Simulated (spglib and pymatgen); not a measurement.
Space group Pnma (No. 62); a = 11.994 Å, b = 4.094 Å, c = 12.543 Å, α = β = γ = 90.00°

```csv
atom,site,symmetry,x,y,z
K,4c,.m.,0.3260,0.2500,0.0195
K,4c,.m.,0.0129,0.7500,0.1750
Cu,4c,.m.,0.2452,0.2500,0.3029
Cl,4c,.m.,0.2240,0.2500,0.7121
Cl,4c,.m.,0.0607,0.2500,0.3604
Cl,4c,.m.,0.3652,0.2500,0.4476
```

### Question
List all atoms of the conventional cell.

### Answer
24 atoms, in fractional coordinates:

```
atom       x       y       z
----  ------  ------  ------
K     0.1740  0.7500  0.5195
K     0.3260  0.2500  0.0195
K     0.6740  0.7500  0.9805
K     0.8260  0.2500  0.4805
K     0.0129  0.7500  0.1750
K     0.4871  0.2500  0.6750
K     0.5129  0.7500  0.3250
K     0.9871  0.2500  0.8250
Cu    0.2452  0.2500  0.3029
Cu    0.2548  0.7500  0.8029
Cu    0.7452  0.2500  0.1971
Cu    0.7548  0.7500  0.6971
Cl    0.2240  0.2500  0.7121
Cl    0.2760  0.7500  0.2121
Cl    0.7240  0.2500  0.7879
Cl    0.7760  0.7500  0.2879
Cl    0.0607  0.2500  0.3604
Cl    0.4393  0.7500  0.8604
Cl    0.5607  0.2500  0.1396
Cl    0.9393  0.7500  0.6396
Cl    0.1348  0.7500  0.9476
Cl    0.3652  0.2500  0.4476
Cl    0.6348  0.7500  0.5524
Cl    0.8652  0.2500  0.0524
```

Structure: Materials Project mp-569952, relaxed with DFT. Worked out with spglib and pymatgen to 0.01 Å.
